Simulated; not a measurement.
Potential energy surface of CH₂, triplet: symmetric bend, bond length relaxed. Scanned: H-C-H angle. Other coordinates (C-H bond length) were minimised at PBE0/def2-TZVP.

Levels of theory: CASSCF(6,6)/cc-pVTZ; CCSD(T)/aug-cc-pVQZ = CCSD(T) on UHF/aug-cc-pVQZ, frozen core.

Energies relative to the lowest point of each profile, in kJ/mol:

```tsv
a / °	CASSCF(6,6)/cc-pVTZ
180	29.7
169.60	26.5
161.60	20.5
153.60	13.1
145.60	6.1
137.60	1.2
129.60	0.0
121.60	3.6
113.60	13.1
89.60	85.5
81.60	127.1
65.60	241.7
```

Problem. Predict the corresponding CCSD(T)/aug-cc-pVQZ column.

Solution. 180: 23.2; 169.60: 20.5; 161.60: 15.4; 153.60: 9.2; 145.60: 3.5; 137.60: 0.0; 129.60: 0.1; 121.60: 5.0; 113.60: 15.8; 89.60: 91.5; 81.60: 133.8; 65.60: 248.7 (kJ/mol).

The scan ran from 180.0 to 60.0; beyond the range shown the relaxed coordinates jump or full CI changes its symmetry label.
